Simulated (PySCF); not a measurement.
Gas-phase reaction: 2 TiCl4.NH3 + N2H2 ⇌ 2 TiCl3NH2 + 2 Cl + 2 NH2

Energies from PySCF, thermal terms from the rigid-rotor harmonic-oscillator model, ideal gas at 1 bar. † marks an energy on the PBE0/def2-TZVP geometry and frequencies; other levels use their own. 6-31G* has spherical d functions here. Open shells (unrestricted): Cl (multiplicity 2, electronic degeneracy 6), NH2 (multiplicity 2); the rest are closed-shell singlets. Spin-orbit splitting is ignored; it lowers the true energy and changes the entropy of Cl. B3LYP is the form with VWN-RPA correlation. Adducts (TiCl4.NH3) have no counterpoise correction, and HF, PBE, BLYP, B3LYP and PBE0 lack dispersion. TiCl4.NH3, TiCl3NH2: computed as isolated molecules; such fragments, hydroxides, amides, oligomers or adducts are transient or little studied in the gas. The harmonic model lacks anharmonicity and excited electronic states, which grow with temperature; levels with a mode under 35 cm⁻¹ are left out. Soft modes under 120 cm⁻¹ make the harmonic entropy rough for TiCl4.NH3, TiCl3NH2.

ΔH° and ΔS° at 298 K: B3LYP/6-31G* 800 kJ, 467 J/K; BLYP/def2-TZVP† 776 kJ, 466 J/K; M06-2X/def2-TZVP† 858 kJ, 466 J/K.

Q: With the heat capacities included, give log10 K (1 bar) at 600, 1400, 1600, 2000, 2500 K from B3LYP/6-31G*, BLYP/def2-TZVP†, M06-2X/def2-TZVP†.

A: 
```json
[
 {"T (K)": "600", "B3LYP/6-31G*": "-45.1", "BLYP/def2-TZVP†": "-43.0", "M06-2X/def2-TZVP†": "-50.1"},
 {"T (K)": "1400", "B3LYP/6-31G*": "-5.1", "BLYP/def2-TZVP†": "-4.2", "M06-2X/def2-TZVP†": "-7.3"},
 {"T (K)": "1600", "B3LYP/6-31G*": "-1.3", "BLYP/def2-TZVP†": "-0.6", "M06-2X/def2-TZVP†": "-3.3"},
 {"T (K)": "2000", "B3LYP/6-31G*": "3.8", "BLYP/def2-TZVP†": "4.4", "M06-2X/def2-TZVP†": "2.3"},
 {"T (K)": "2500", "B3LYP/6-31G*": "7.9", "BLYP/def2-TZVP†": "8.4", "M06-2X/def2-TZVP†": "6.7"}
]
```
